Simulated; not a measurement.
Potential energy curve for Be2, singlet.

Levels of theory: RKS-B3LYP = unnamed code with restricted B3LYP/cc-pVTZ; RKS-PBE = restricted PBE/cc-pVTZ; RKS-CAM-B3LYP = restricted CAM-B3LYP/cc-pVTZ; RCCSD(T) = CCSD(T) on RHF/cc-pVTZ, frozen core run with an electronic-structure code; NEVPT2 = SC NEVPT2 on CASSCF(4,8)/cc-pVTZ, frozen core; UKS-B3LYP = unrestricted B3LYP/cc-pVTZ; UKS-CAM-B3LYP = unrestricted CAM-B3LYP/cc-pVTZ; UKS-PBE = unrestricted PBE/cc-pVTZ; NEVPT4(SD) = FIC NEVPT4(SD) on CASSCF(4,8)/cc-pVTZ, frozen core run with an electronic-structure code; MRCISD+Q = FIC MRCISD+Q on CASSCF(4,8)/cc-pVTZ, frozen core; RCCSDT(Q) = unnamed code with CCSDT(Q) on RHF/cc-pVTZ, frozen core; FCI = full CI/cc-pVTZ, frozen core.

Cost and accuracy over the 21 points of the scan, with FCI as yardstick. Costs are rough ratios of core time on shared cores, each with its mean field (Kohn-Sham runs search longer for lower solutions than correlated ones do); the miss is the largest error against full CI of the curve after the mean shift, in kJ/mol.

| level | relative cost | largest error |
|---|---|---|
| RKS-B3LYP | 1 | 5.8 |
| RKS-PBE | 1 | 18.6 |
| RKS-CAM-B3LYP | 1 | 11.8 |
| RCCSD(T) | 1 | 2.2 |
| NEVPT2 | 2 | 8.3 |
| UKS-B3LYP | 4 | 17.6 |
| UKS-CAM-B3LYP | 5 | 21.0 |
| UKS-PBE | 5 | 25.4 |
| NEVPT4(SD) | 6 | 3.1 |
| MRCISD+Q | 8 | 2.1 |
| RCCSDT(Q) | 10 | 0.2 |

Costs within a factor of two of each other count as equal.

The unrestricted determinant behind UKS-B3LYP is spin-contaminated at 1.90 to 2.62 Å (<S²> up to 0.7, against 0.00 for a pure singlet). The unrestricted determinant behind UKS-CAM-B3LYP is spin-contaminated at 1.90 to 2.77 Å (<S²> up to 0.8, against 0.00 for a pure singlet). The unrestricted determinant behind UKS-PBE is spin-contaminated at 1.90 to 2.52 Å (<S²> up to 0.7, against 0.00 for a pure singlet). Also computed but left out beside FCI, since their determinant holds another spin at the minimum (<S²> over 0.7 above the pure value): UHF, UMP2, UCCSDT, UCCSDT(Q), UHF/LANL2DZ, UMP2/6-31G*.
